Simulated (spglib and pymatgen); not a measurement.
Film: Ba2SmMoO6, I4/m (No. 87), a = b = 6.1266 Å, c = 8.5132 Å, α = β = γ = 90.00°.

Substrate: GaN, P6₃mc (No. 186), a = b = 3.1889 Å, c = 5.1924 Å, α = β = 90.00°, γ = 120.00°; face (110).

Task: Find a small coincidence cell for low-index faces of Ba2SmMoO6 on GaN (110), and its misfit.

Result: This is not unique; one that fits is lattice matching after Zur and McGill, cells up to 250 Å², about 3 % in length and 1 % in angle, strain as put on the film; geometry alone, chemistry at the interface ignored.

```tsv
film face	film meshes	substrate meshes	area (Å²)	side 1 (Å)	side 2 (Å)	angle (°)	strain 1 (%)	strain 2 (%)
(001)	none	–	–	–	–	–	–	–
(100)	none	–	–	–	–	–	–	–
(110)	none	–	–	–	–	–	–	–
(101)	7	8	229.4	10.38	22.70	76.8	-1.0	+2.8
```

GaN: The structure is the DFT-relaxed one (GGA, GGA+U or r2SCAN) of Materials Project entry mp-804.

Structure: Materials Project mp-1095110, relaxed with DFT. (spglib and pymatgen; tolerance 0.01 Å.)
